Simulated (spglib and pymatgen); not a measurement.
This cell was written in a non-standard basis with a shifted origin.

```
GdZn
1.0
    0.39229     3.54450     3.60147
   -2.17676     2.52174     1.32157
   -3.40384     0.18962     3.75045
Gd Zn
1 1
Direct
  0.65291   0.89790   0.89006
  0.15291   0.39790   0.39006
```

Determine the space group and list the independent atoms.

Cubic, point group m-3m, Pearson symbol cP2, CsCl type structure; the primitive cell holds 2 atoms. Sites, in one of the equivalent choices of origin:

Space group Pm-3m (No. 221); a = b = c = 3.5838 Å, α = β = γ = 90.00°

```csv
atom,site,symmetry,x,y,z
Gd,1a,m-3m,0.0000,0.0000,0.0000
Zn,1b,m-3m,0.5000,0.5000,0.5000
```

Coordinates from mp-2497 of the Materials Project (computed, not measured). Worked out with spglib and pymatgen to 0.01 Å.
